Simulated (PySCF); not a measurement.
Gas-phase reaction: Cu2 + 2 H = 2 CuH

Method: PySCF energies plus ideal-gas RRHO corrections (1 bar). † marks an energy on the PBE0/def2-TZVP geometry and frequencies; other levels use their own. MP2 and CCSD(T) freeze the core. 6-31G* has spherical d functions here. Open shells (unrestricted): H (multiplicity 2); the rest are closed-shell singlets. Cu: all electrons, no relativistic terms. MP2 isn't extrapolated to the basis-set limit; its ΔH°(298 K) is -273.1 kJ in def2-SVP and -316.2 kJ in def2-TZVPP. CCSD(T) isn't extrapolated to the basis-set limit; its ΔH°(298 K) is -288.8 kJ in def2-SVP and -327.4 kJ in def2-TZVPP. The harmonic model lacks anharmonicity and excited electronic states, which grow with temperature; levels with a mode under 35 cm⁻¹ are left out. Warning, large T1 diagnostic: Cu2, CuH (CCSD(T)/def2-SVP†).

```csv
level,"ΔE electronic, kJ","ΔH°(298 K), kJ","ΔS°(298 K), J/K","ΔG°(1200 K), kJ"
CCSD(T)/def2-SVP†,-305,-289,-79,-181
HF/6-31G*,-211,-197,-76,-92
HF/def2-TZVP†,-215,-200,-79,-91
M06-2X/def2-TZVP†,-295,-279,-79,-171
MP2/def2-SVP†,-289,-273,-79,-165
MP2/def2-TZVPP†,-332,-316,-79,-208
PBE/def2-SVP,-322,-306,-78,-200
PBE0/def2-QZVP†,-327,-311,-79,-203
PBE0/def2-SVP†,-314,-298,-79,-190
PBE0/def2-TZVP,-318,-303,-79,-195
ωB97X-V/def2-TZVP†,-347,-331,-79,-223
```
ΔH° is lowest at ωB97X-V/def2-TZVP† and highest at HF/6-31G*. No reference value is set beside these.
